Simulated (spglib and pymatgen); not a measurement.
# Ho(FeSi)2 in I4/mmm

Space group I4/mmm (No. 139); a = 3.8695 Å, b = 3.8695 Å, c = 9.8064 Å, α = 90.00°, β = 90.00°, γ = 90.00°

```tsv
atom	site	symmetry	x	y	z
Ho	2a	4/mmm	0.0000	0.0000	0.0000
Fe	4d	-4m2	0.0000	0.5000	0.2500
Si	4e	4mm	0.0000	0.0000	0.3722
```

**Question.** Do the factor-group analysis of the Γ-point phonons.

**Answer.** Point group 4/mmm, 5 atoms in the primitive cell, 15 modes. Γ = A1g + B1g + 2Eg + 3A2u + 3Eu. Acoustic: A2u + Eu. IR active: 2A2u + 2Eu. Raman active: A1g + B1g + 2Eg. Silent: none. (Labels as in phonopy's character tables, standard setting.)

Structure: Materials Project mp-3191, relaxed with DFT. By spglib and pymatgen, symprec 0.01 Å.
